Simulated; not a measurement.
Breaking a bond: CH (cation, charge +1), singlet.

CASSCF(4,5)/cc-pVTZ; RCCSD = unnamed code with CCSD on RHF/cc-pVTZ, frozen core.

The active space was taken from AVAS on the full valence shells. The lowest solution found at each distance is kept, so the active orbitals can change their character along the curve. Natural occupation numbers of the active orbitals and the T1 diagnostic of RCCSD:

```json
[
 {"R / Å": "0.86", "occupations": "1.99 1.86 0.07 0.07 0.01", "T1": "0.009"},
 {"R / Å": "0.91", "occupations": "1.99 1.86 0.07 0.07 0.01", "T1": "0.009"},
 {"R / Å": "0.95", "occupations": "1.99 1.86 0.07 0.07 0.01", "T1": "0.009"},
 {"R / Å": "1.02", "occupations": "1.99 1.86 0.07 0.07 0.01", "T1": "0.010"},
 {"R / Å": "1.06", "occupations": "1.98 1.86 0.07 0.07 0.02", "T1": "0.010"},
 {"R / Å": "1.09", "occupations": "1.98 1.86 0.07 0.07 0.02", "T1": "0.010"},
 {"R / Å": "1.14", "occupations": "1.98 1.87 0.07 0.07 0.02", "T1": "0.011"},
 {"R / Å": "1.18", "occupations": "1.98 1.87 0.07 0.07 0.02", "T1": "0.011"},
 {"R / Å": "1.19", "occupations": "1.98 1.87 0.07 0.07 0.03", "T1": "0.011"},
 {"R / Å": "1.28", "occupations": "1.97 1.87 0.06 0.06 0.03", "T1": "0.012"},
 {"R / Å": "1.33", "occupations": "1.96 1.87 0.06 0.06 0.04", "T1": "0.013"},
 {"R / Å": "1.42", "occupations": "1.95 1.87 0.06 0.06 0.05", "T1": "0.014"},
 {"R / Å": "1.54", "occupations": "1.94 1.86 0.07 0.06 0.06", "T1": "0.017"},
 {"R / Å": "1.73", "occupations": "1.92 1.84 0.12 0.06 0.06", "T1": "0.023"},
 {"R / Å": "1.88", "occupations": "1.91 1.81 0.17 0.06 0.06", "T1": "0.031"},
 {"R / Å": "2.05", "occupations": "1.91 1.74 0.24 0.05 0.05", "T1": "0.043"},
 {"R / Å": "2.30", "occupations": "1.91 1.63 0.36 0.05 0.05", "T1": "—"},
 {"R / Å": "2.48", "occupations": "1.90 1.53 0.46 0.05 0.05", "T1": "—"},
 {"R / Å": "2.85", "occupations": "1.90 1.34 0.65 0.05 0.05", "T1": "—"}
]
```

A dash means that the run gave no value there, or that the column was ended at a point which the program doubted or which failed a test of continuity chosen for this set; such a test can also cut sound points.

The T1 diagnostic of CCSD on the restricted reference of RCCSD exceeds 0.045 at 2.30 to 4.50 Å.
